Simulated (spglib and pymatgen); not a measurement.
## SmBe13: one structure

SmBe13: cubic, a = 10.2783 Å, b = 10.2783 Å, c = 10.2783 Å, α = 90.00°, β = 90.00°, γ = 90.00°.

### Question
Compute d for (1 2 -2) and (-1 -1 2) and their interplanar angle.

### Answer
d(1 2 -2) = 3.426 Å, d(-1 -1 2) = 4.196 Å, angle between normals 162.3°; both lie in the zone [201].

### Question
Give the spacings of the planes (311) and (133) and the angle between them.

### Answer
d(311) = 3.099 Å, d(133) = 2.358 Å, angle between normals 51.5°; both lie in the zone [0 -1 1].

### Question
Give the spacings of the planes (1 2 -1) and (3 -1 1) and the angle between them.

### Answer
d(1 2 -1) = 4.196 Å, d(3 -1 1) = 3.099 Å, angle between normals 90.0°; both lie in the zone [1 -4 -7].

The structure is the DFT-relaxed one (GGA, GGA+U or r2SCAN) of Materials Project entry mp-1208596. By spglib and pymatgen, symprec 0.01 Å.
